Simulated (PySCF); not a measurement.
Gas-phase reaction: 2 BH2F + 2 B ⇌ BHF2 + 3 BH

Computed with PySCF (xtb for GFN2) and rigid-rotor harmonic-oscillator thermochemistry at 1 bar. † marks an energy on the PBE0/def2-TZVP geometry and frequencies; other levels use their own. MP2 and CCSD(T) freeze the core. 6-31G* has spherical d functions here. Open shells (unrestricted): B (multiplicity 2, electronic degeneracy 6); the rest are closed-shell singlets. GFN2 has no spin-polarisation term. Spin-orbit splitting is ignored; it lowers the true energy and changes the entropy of B. BH2F: computed as isolated molecules; such fragments, hydroxides, amides, oligomers or adducts are transient or little studied in the gas. MP2 isn't extrapolated to the basis-set limit; its ΔH°(298 K) is 115.9 kJ in def2-SVP and 105.4 kJ in def2-TZVPP. CCSD(T) isn't extrapolated to the basis-set limit; its ΔH°(298 K) is 76.5 kJ in def2-SVP and 70.0 kJ in def2-TZVPP. The harmonic model lacks anharmonicity and excited electronic states, which grow with temperature; levels with a mode under 35 cm⁻¹ are left out.

```tsv
level	ΔE electronic, kJ	ΔH°(298 K), kJ	ΔS°(298 K), J/K	ΔG°(1400 K), kJ
CCSD(T)/def2-TZVPP†	95	70	8	54
GFN2-xTB	-110	-127	5	-138
HF/6-31G*	186	160	7	143
HF/def2-TZVP†	176	151	8	134
MP2/def2-SVP†	141	116	8	100
MP2/def2-TZVPP†	131	105	8	89
PBE/def2-SVP	141	116	8	99
PBE0/def2-SVP†	148	122	8	106
ωB97M-V/def2-TZVP†	99	74	8	58
ωB97X-V/def2-TZVP†	126	100	8	84
```
ΔH° is lowest at GFN2-xTB and highest at HF/6-31G*. No reference value is set beside these.
